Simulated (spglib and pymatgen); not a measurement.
# Er2Al3Co in P6₃/mmc

Space group P6₃/mmc (No. 194); a = 5.428 Å, b = 5.428 Å, c = 8.560 Å, α = 90.00°, β = 90.00°, γ = 120.00°

```
atom  site  symmetry       x       y       z
----  ----  --------  ------  ------  ------
Er      4f       3m.  0.3333  0.6667  0.0585
Al      6h       mm2  0.3263  0.1631  0.2500
Co      2a      -3m.  0.0000  0.0000  0.0000
```

In the conventional cell, repeated periodically, the Er atom at (0.3333, 0.6667, 0.0585) of the first cell is removed; no atom relaxes.

Problem. What space group results, and how do the sites split?

Solution. Trigonal, point group 3m (order 6, from 24), Pearson symbol hP11. (No energy is implied.) Sites in one of the equivalent settings:

Space group P3m1 (No. 156); a = b = 5.4284 Å, c = 8.5603 Å, α = β = 90.00°, γ = 120.00°

```csv
atom,site,symmetry,x,y,z
Er,1b,3m.,0.3333,0.6667,0.4415
Er,1c,3m.,0.6667,0.3333,0.5585
Er,1c,3m.,0.6667,0.3333,0.9415
Al,3d,.m.,0.3263,0.1631,0.2500
Al,3d,.m.,0.1631,0.3263,0.7500
Co,1a,3m.,0.0000,0.0000,0.0000
Co,1a,3m.,0.0000,0.0000,0.5000
```

Coordinates from mp-567849 of the Materials Project (computed, not measured). Analysis: spglib and pymatgen, 0.01 Å.
